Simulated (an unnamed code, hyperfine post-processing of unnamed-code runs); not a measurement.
# From spin density to shift: 7Li in Li3MnSiCO7

A spin-polarised calculation (DFT, PBEsol+U, plane-wave PAW, default files (PAW set soft_2), collinear spin, scalar-relativistic; the unnamed code) with all Mn moments parallel (S = 2 each) puts a spin density ρ↑ − ρ↓ of 0.006849 e/Å³, counted along the moments, at one Li nucleus (3 Mn through links of 91 to 95° (3) and 114° (1)). Take g = 2, spin-only moments and Θ = 0 K (a pure Curie law); γ/2π of 7Li is 16.5483 MHz/T.

**Task.** Find the contact field, the hyperfine constant and the contact shift at 298 K and 380 K, supposing that the crystal is a paramagnet with these local moments at both.

1. A spin density ρ_s carries a moment density μB ρ_s, and the contact field is B_c = (2μ₀/3) μB ρ_s. For 1 e/Å³ that is 7.769 T, so B_c = 0.05321 T.

2. With H = A S·I summed over the ions, A = γB_c/(2πS) = 16.5483 × 0.05321 / 2 = 0.440 MHz.

3. In a field B0 the paramagnet reaches only a fraction of saturation, M/M_sat = g μB (S + 1) B0 / [3 k_B (T − Θ)]. At 298 K this is 4.5081e-03 per tesla, or 3.18 % at 7.05 T.

4. The shift is that fraction of B_c over B0, so B0 drops out: δ = 0.05321 × 4.5081e-03 × 10⁶ = 240 ppm at 298 K.

5. At 380 K it scales by (298 − Θ)/(380 − Θ) = 0.784, to 188 ppm.

6. The sign says that the spin at the nucleus is parallel to the Mn moments, as where half-filled orbitals delocalise onto the site. Over this level and the 2 others of the session's ladder with the same moment and an open gap (any hybrids aside), the field runs from 0.0497 to 0.0532 T. Orbital and pseudocontact parts are not included.

Measured cost of this study's runs, whether or not they are used above (unnamed code, Li3MnSiCO7, 26 atoms, cutoff 420 eV), all on 4 threads of Intel Xeon Platinum 8488C (Sapphire Rapids), shared host:

| run | level | k-mesh | runs | wall time |
| --- | --- | --- | --- | --- |
| relaxation of atoms and fields at the nuclei | PBEsol+U, spin-polarised | 4×3×3 | 1 | 4.7 min |
| SCF and fields at the nuclei | PBEsol+U, spin-polarised | 5×4×3 | 3 | 60 s to 1.8 min each |
| SCF and fields at the nuclei | LDA+U, spin-polarised | 5×4×3 | 1 | 66 s |
| SCF and fields at the nuclei (altered settings) | PBEsol+U, spin-polarised | 5×4×3 | 1 | 99 s |

[Hosts, paths, dates, database ids (printed as entryN), source tags and the programs' standing remarks are cut or masked in the printed files.]
